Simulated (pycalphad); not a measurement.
**Effect of Li content in Mg-Li-Al**

All values are pycalphad results on the COST 507 light-alloy database (1999) (1 atm), not direct measurements. The data set is of 1999 and partly superseded. Amounts are mole fractions of atoms.

| alloy | liquidus (K) | first solid | solidus (K) | phases at 525 K |
|---|---|---|---|---|
| Mg-1.554Li-10.48Al (wt.%) | 860 | HCP_A3 | 710 | HCP_A3 0.90, ALLI 0.08, ALMG_GAMMA 0.01 |
| Mg-2.378Li-10.69Al (wt.%) | 853 | HCP_A3 | 686 | HCP_A3 0.87, ALLI 0.13 |
| Mg-3.233Li-10.9Al (wt.%) | 847 | HCP_A3 | 688 | HCP_A3 0.84, ALLI 0.16 |
| Mg-5.053Li-11.36Al (wt.%) | ___ | HCP_A3 | ___ | ___ |

Problem. Complete the blanks.

Solution. 
- Mg-5.053Li-11.36Al (wt.%), liquidus (K): 832
- Mg-5.053Li-11.36Al (wt.%), solidus (K): 700
- Mg-5.053Li-11.36Al (wt.%), phases at 525 K: HCP_A3 0.82, ALLI 0.18

Database names, with the compositions (at.%) that they take in these runs: ALLI: Al 46-51 Li 49 Mg 0-5; ALMG_GAMMA: Mg 59 Al 41. HCP_A3 is hcp.
